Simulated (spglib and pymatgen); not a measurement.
# Ce(BRh)$_{4}$ in P4₂/nmc

Space group P4₂/nmc, origin choice 1 (No. 137); a = b = 5.352 Å, c = 7.507 Å, α = β = γ = 90.00°

```
atom  site  symmetry       x       y       z
----  ----  --------  ------  ------  ------
Ce      2a      -4m2  0.0000  0.0000  0.0000
B       8g       .m.  0.3327  0.0000  0.3488
Rh      8g       .m.  0.0000  0.2511  0.3551
```

The cell is strained by -3 % along [110]; perpendicular directions and fractional coordinates are kept.

**Question.** Which space group has the crystal after this change?

**Answer.** Orthorhombic, point group mmm (order 8, from 16), Pearson symbol oS36. Geometry alone; nothing is said of energy. Sites in one of the equivalent settings:

Space group Ccce, origin choice 1 (No. 68); a = 7.3414 Å, b = 7.5685 Å, c = 7.5075 Å, α = β = γ = 90.00°

```json
[
 {"atom": "Ce", "site": "4a", "symmetry": "222", "x": "0.0000", "y": "0.0000", "z": "0.0000"},
 {"atom": "B", "site": "16i", "symmetry": "1", "x": "0.1663", "y": "0.1663", "z": "0.6512"},
 {"atom": "Rh", "site": "16i", "symmetry": "1", "x": "0.1256", "y": "0.1255", "z": "0.3551"}
]
```

Structure: Materials Project mp-1106048, relaxed with DFT. Analysis: spglib and pymatgen, 0.01 Å.
